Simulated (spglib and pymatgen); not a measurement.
Space group I-42m (No. 121); a = b = 6.862 Å, c = 8.302 Å, α = β = γ = 90.00°

```tsv
atom	site	symmetry	x	y	z
Ba	2a	-42m	0.0000	0.0000	0.0000
Ag	4d	-4..	0.0000	0.5000	0.2500
Ge	2b	-42m	0.0000	0.0000	0.5000
S	8i	..m	0.1889	0.1889	0.3445
```

In the conventional cell, repeated periodically, the Ag atom at (0.0000, 0.5000, 0.2500) of the first cell is replaced by Sc; no atom relaxes.

Q: Which space group has the crystal after this change?

A: Tetragonal, point group -4 (order 4, from 8), Pearson symbol tP16. Sites in one of the equivalent settings:

Space group P-4 (No. 81); a = 6.862 Å, b = 6.862 Å, c = 8.302 Å, α = 90.00°, β = 90.00°, γ = 90.00°

| atom | site | symmetry | x | y | z |
|---|---|---|---|---|---|
| Ba | 2g | 2.. | 0.0000 | 0.5000 | 0.2500 |
| Ag | 1a | -4.. | 0.0000 | 0.0000 | 0.0000 |
| Sc | 1c | -4.. | 0.5000 | 0.5000 | 0.0000 |
| Ge | 2g | 2.. | 0.5000 | 0.0000 | 0.2500 |
| S | 4h | 1 | 0.3111 | 0.1889 | 0.4055 |
| S | 4h | 1 | 0.6889 | 0.1889 | 0.0945 |
| Ag | 1d | -4.. | 0.5000 | 0.5000 | 0.5000 |
| Ag | 1b | -4.. | 0.0000 | 0.0000 | 0.5000 |

The structure is the DFT-relaxed one (GGA, GGA+U or r2SCAN) of Materials Project entry mp-7394. Analysis: spglib and pymatgen, 0.01 Å.
